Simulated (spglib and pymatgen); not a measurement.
Simulated powder pattern, Fe Kα, λ = 1.93735 Å (kinematic, ideal powder, no thermal factors, no anomalous dispersion; the 14 strongest lines at most, above 1 %, up to 2θ = 90°):

| 2θ (°) | I/Imax (%) |
|---|---|
| 22.44 | 100 |
| 27.54 | 45 |
| 28.53 | 38 |
| 35.78 | 38 |
| 35.86 | 39 |
| 36.41 | 18 |
| 37.40 | 30 |
| 40.07 | 57 |
| 45.80 | 20 |
| 53.66 | 16 |
| 54.22 | 19 |
| 56.02 | 20 |
| 56.96 | 28 |
| 62.90 | 16 |

Task: To which candidate does the pattern belong?
(A) Eu(BO2)2, Pbcn (No. 60), a = 12.0590 Å, b = 4.3421 Å, c = 6.5232 Å, α = β = γ = 90.00°
(B) Pr(BO2)3, C2/c (No. 15), a = 9.8443 Å, b = 8.1403 Å, c = 6.3978 Å, α = γ = 90.00°, β = 126.60°
(C) Eu(BO2)3, C2/c (No. 15), a = 9.8101 Å, b = 8.1403 Å, c = 6.3026 Å, α = γ = 90.00°, β = 126.72°
(D) Eu2Mo2O7, Fd-3m, origin choice 1 (No. 227), a = b = c = 10.4688 Å, α = β = γ = 90.00°

Result: C, Eu(BO2)3, C2/c (No. 15), a = 9.8101 Å, b = 8.1403 Å, c = 6.3026 Å, α = γ = 90.00°, β = 126.72°

Other candidates: Eu2Mo2O7, DFT-relaxed, Materials Project mp-1191878; Pr(BO2)3, DFT-relaxed, Materials Project mp-11183; Eu(BO2)2, DFT-relaxed, Materials Project mp-540879.

Coordinates from mp-22248 of the Materials Project (computed, not measured). By spglib and pymatgen, symprec 0.01 Å.
